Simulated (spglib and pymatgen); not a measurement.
```cif
data_Fe4Li2O20P6
_chemical_formula_sum 'Li2 Fe4 P6 O20'
_space_group_name_H-M_alt 'P21/m'
_space_group_IT_number 11
_space_group_name_Hall '-P 2yb'
_cell_length_a 4.70367
_cell_length_b 8.70130
_cell_length_c 9.09818
_cell_angle_alpha 90.000
_cell_angle_beta 96.452
_cell_angle_gamma 90.000
loop_
_atom_site_label
_atom_site_type_symbol
_atom_site_symmetry_multiplicity
_atom_site_Wyckoff_symbol
_atom_site_fract_x
_atom_site_fract_y
_atom_site_fract_z
_atom_site_occupancy
Li1 Li 2 a 0.00000 0.00000 0.00000 1
Fe1 Fe 4 f 0.03350 0.56860 0.33380 1
P1 P 2 e 0.66810 0.25000 0.17670 1
P2 P 2 e 0.39840 0.25000 0.46530 1
P3 P 2 e 0.45880 0.75000 0.14240 1
O1 O 4 f 0.28380 0.60300 0.15710 1
O2 O 4 f 0.83650 0.10170 0.18370 1
O3 O 2 e 0.43560 0.25000 0.29010 1
O4 O 2 e 0.44990 0.25000 0.02670 1
O5 O 2 e 0.24830 0.25000 0.76550 1
O6 O 2 e 0.69660 0.25000 0.55140 1
O7 O 4 f 0.22840 0.10210 0.48730 1
```

Question: Compute the powder pattern for Co Kα radiation (λ = 1.79026 Å).

Answer: Simulated powder pattern, Co Kα, λ = 1.79026 Å (kinematic, ideal powder, no thermal factors, no anomalous dispersion; the 30 strongest lines at most, above 1 %, up to 2θ = 90°):

| 2θ (°) | d (Å) | I/Imax (%) | hkl |
|---|---|---|---|
| 11.36 | 9.041 | 46 | (001) |
| 16.42 | 6.269 | 14 | (011) |
| 22.84 | 4.520 | 10 | (002) |
| 23.71 | 4.356 | 9.7 | (-1 0 1) |
| 23.75 | 4.351 | 9.6 | (020) |
| 26.04 | 3.974 | 11 | (101) |
| 28.68 | 3.615 | 30 | (111) |
| 30.09 | 3.449 | 26 | (-1 0 2) |
| 32.65 | 3.185 | 100 | (120) |
| 35.53 | 2.934 | 7.1 | (121) |
| 35.90 | 2.904 | 34 | (112) |
| 37.82 | 2.762 | 18 | (031) |
| 39.13 | 2.673 | 38 | (-1 0 3) |
| 42.36 | 2.477 | 20 | (023) |
| 43.02 | 2.441 | 13 | (032) |
| 44.93 | 2.343 | 9.8 | (131) |
| 50.16 | 2.112 | 18 | (132) |
| 51.25 | 2.070 | 14 | (-1 1 4) |
| 53.99 | 1.972 | 9.7 | (140) |
| 54.46 | 1.956 | 9.0 | (-2 0 3) |
| 54.72 | 1.948 | 7.8 | (-2 2 2) |
| 60.23 | 1.784 | 6.0 | (-2 2 3) |
| 60.28 | 1.783 | 5.9 | (034) |
| 61.38 | 1.754 | 9.8 | (203) |
| 62.84 | 1.717 | 6.2 | (-1 3 4) |
| 66.20 | 1.639 | 18 | (232) |
| 72.89 | 1.507 | 7.1 | (006) |
| 74.30 | 1.482 | 7.4 | (-2 3 4) |
| 76.23 | 1.450 | 9.8 | (060) |
| 81.07 | 1.377 | 12 | (-3 3 1) |

The structure is the DFT-relaxed one (GGA, GGA+U or r2SCAN) of Materials Project entry mp-27007. (spglib and pymatgen; tolerance 0.01 Å.)
